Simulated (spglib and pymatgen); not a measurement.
## Dy2CoGe2: a form to analyse

Given:

```cif
data_Co2Dy4Ge4
_chemical_formula_sum 'Dy4 Co2 Ge4'
_space_group_name_H-M_alt 'P 1'
_space_group_IT_number 1
_cell_length_a 5.63167
_cell_length_b 5.63167
_cell_length_c 10.13292
_cell_angle_alpha 115.637
_cell_angle_beta 115.637
_cell_angle_gamma 44.105
loop_
_space_group_symop_operation_xyz
  'x, y, z'
loop_
_atom_site_label
_atom_site_type_symbol
_atom_site_fract_x
_atom_site_fract_y
_atom_site_fract_z
_atom_site_occupancy
Dy1 Dy 0.81523 0.81523 0.88959 1
Dy2 Dy 0.18477 0.18477 0.11041 1
Dy3 Dy 0.99542 0.99542 0.66683 1
Dy4 Dy 0.00458 0.00458 0.33317 1
Co1 Co 0.72830 0.72830 0.35636 1
Co2 Co 0.27170 0.27170 0.64364 1
Ge1 Ge 0.51340 0.51340 0.87391 1
Ge2 Ge 0.48660 0.48660 0.12609 1
Ge3 Ge 0.65567 0.65567 0.56556 1
Ge4 Ge 0.34433 0.34433 0.43444 1
```

Problem. Determine the space group and list the independent atoms.

Solution. Monoclinic, point group 2/m, Pearson symbol mS20; the primitive cell holds 10 atoms. Sites, in one of the equivalent choices of origin:

Space group C2/m (No. 12); a = 10.439 Å, b = 4.229 Å, c = 10.133 Å, α = γ = 90.00°, β = 117.83°

| atom | site | symmetry | x | y | z |
|---|---|---|---|---|---|
| Dy | 4i | m | 0.1848 | 0.0000 | 0.1104 |
| Dy | 4i | m | 0.0046 | 0.0000 | 0.3332 |
| Co | 4i | m | 0.2717 | 0.0000 | 0.6436 |
| Ge | 4i | m | 0.4866 | 0.0000 | 0.1261 |
| Ge | 4i | m | 0.3443 | 0.0000 | 0.4344 |

Structure: Materials Project mp-1101087, relaxed with DFT. Worked out with spglib and pymatgen to 0.01 Å.
